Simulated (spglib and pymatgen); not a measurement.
CdTeO3: monoclinic, a = 7.8319 Å, b = 11.3074 Å, c = 7.4516 Å, α = 90.00°, β = 113.55°, γ = 90.00°.

Question: Give the spacings of the planes (130) and (112) and the angle between them.

Answer: d(130) = 3.337 Å, d(112) = 2.621 Å, angle between normals 58.8°; both lie in the zone [3 -1 -1].

Question: Give the spacings of the planes (-1 2 0) and (2 -2 1) and the angle between them.

Answer: d(-1 2 0) = 4.442 Å, d(2 -2 1) = 2.478 Å, angle between normals 149.4°; both lie in the zone [2 1 -2].

Question: Give the spacings of the planes (133) and (3 -1 -2) and the angle between them.

Answer: d(133) = 1.737 Å, d(3 -1 -2) = 2.423 Å, angle between normals 98.9°; both lie in the zone [-3 11 -10].

Coordinates from mp-28290 of the Materials Project (computed, not measured). Analysis: spglib and pymatgen, 0.01 Å.
